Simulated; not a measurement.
Potential energy surface of H₂Na, doublet: collinear Na-H-H surface. Scanned: Na-H distance and H-H distance.

Cartesian coordinates as functions of the variables (Å; names that start with a are angles):
```
Na  0  0  -r1
H  0  0  0
H  0  0  r2
```

Level of theory: unrestricted B3LYP/cc-pVTZ.

Energy in kJ/mol above the lowest grid point; x is the Na-H distance (Å), y the H-H distance (Å).

| y \ x | 1.61 | 1.76 | 1.92 | 2.07 | 2.22 | 2.35 | 2.62 | 2.86 | 3.18 | 3.57 | 3.93 | 4.57 | 5.48 |
|---|---|---|---|---|---|---|---|---|---|---|---|---|---|
| 2.15 | 286.2 | 265.5 | 260.7 | 266.0 | 276.9 | 288.8 | 316.5 | 340.1 | 366.1 | 389.1 | 403.6 | 419.0 | 428.6 |
| 1.84 | 277.4 | 255.8 | 249.6 | 253.3 | 262.2 | 272.3 | 295.3 | 314.7 | 336.5 | 356.1 | 368.8 | 382.5 | 391.1 |
| 1.49 | 252.2 | 227.7 | 217.2 | 216.1 | 219.8 | 224.9 | 237.8 | 248.9 | 261.4 | 272.7 | 280.0 | 287.7 | 292.3 |
| 1.39 | 238.1 | 212.3 | 200.1 | 197.1 | 198.6 | 201.9 | 211.1 | 219.3 | 228.6 | 236.9 | 242.0 | 247.3 | 250.0 |
| 1.22 | 203.3 | 175.5 | 160.1 | 153.5 | 151.4 | 151.6 | 154.6 | 158.1 | 162.4 | 166.3 | 168.7 | 171.1 | 172.2 |
| 1.08 | 164.3 | 135.2 | 117.6 | 108.6 | 103.9 | 101.8 | 100.7 | 101.2 | 102.4 | 103.8 | 104.8 | 105.8 | 106.4 |
| 1.02 | 145.7 | 116.2 | 97.9 | 88.1 | 82.5 | 79.8 | 77.2 | 76.8 | 77.0 | 77.6 | 78.2 | 78.8 | 79.2 |
| 0.92 | 115.0 | 85.4 | 66.4 | 55.6 | 49.0 | 45.3 | 41.1 | 39.3 | 38.3 | 37.9 | 38.0 | 38.2 | 38.3 |
| 0.86 | 99.2 | 69.7 | 50.5 | 39.4 | 32.4 | 28.3 | 23.4 | 21.1 | 19.5 | 18.7 | 18.5 | 18.5 | 18.6 |
| 0.80 | 87.9 | 58.6 | 39.5 | 28.3 | 21.0 | 16.7 | 11.1 | 8.4 | 6.4 | 5.3 | 4.9 | 4.7 | 4.7 |
| 0.73 | 84.8 | 55.9 | 37.0 | 25.7 | 18.3 | 13.8 | 7.9 | 4.8 | 2.4 | 1.0 | 0.4 | 0.1 | 0.0 |
| 0.67 | 95.9 | 67.4 | 48.7 | 37.6 | 30.2 | 25.6 | 19.4 | 16.1 | 13.5 | 11.9 | 11.2 | 10.7 | 10.6 |
| 0.63 | 113.7 | 85.5 | 67.0 | 56.0 | 48.6 | 44.0 | 37.8 | 34.4 | 31.6 | 29.9 | 29.1 | 28.6 | 28.5 |

Points that lie below all their neighbours on the grid: x = 5.48, y = 0.73 on the edge of the grid (0.0 kJ/mol).
